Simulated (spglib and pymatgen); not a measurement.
Na$_{2}$IrO$_{3}$ structure problem

```yaml
crystal:
  lattice:
    - [2.73832, -4.73477, 0.00000]
    - [2.73832, 4.73477, 0.00000]
    - [-1.86203, 0.00000, 5.21039]
  atoms:
    - { symbol: Na, position: [0.00000, 0.00000, 0.00000] }
    - { symbol: Na, position: [0.50000, 0.50000, 0.50000] }
    - { symbol: Na, position: [0.15954, 0.84046, 0.50000] }
    - { symbol: Na, position: [0.84046, 0.15954, 0.50000] }
    - { symbol: Ir, position: [0.33306, 0.66694, 0.00000] }
    - { symbol: Ir, position: [0.66694, 0.33306, 0.00000] }
    - { symbol: O, position: [0.07040, 0.43902, 0.20717] }
    - { symbol: O, position: [0.92960, 0.56098, 0.79283] }
    - { symbol: O, position: [0.56098, 0.92960, 0.79283] }
    - { symbol: O, position: [0.43902, 0.07040, 0.20717] }
    - { symbol: O, position: [0.29595, 0.29595, 0.79101] }
    - { symbol: O, position: [0.70405, 0.70405, 0.20899] }
```

Task: Give the reciprocal lattice vectors (with 2π) and the volume of the Brillouin zone.

Result: rows in 1/Å:
```
 1.1473  -0.6635   0.4100
 1.1473   0.6635   0.4100
 0.0000   0.0000   1.2059
```

Zone volume 1.836 Å⁻³.

Task: How many irreducible k-points remain of a Γ-centred 8×8×8 mesh, with time reversal?

Result: 150 of 512.

Coordinates from mp-754844 of the Materials Project (computed, not measured). Analysis: spglib and pymatgen, 0.01 Å.
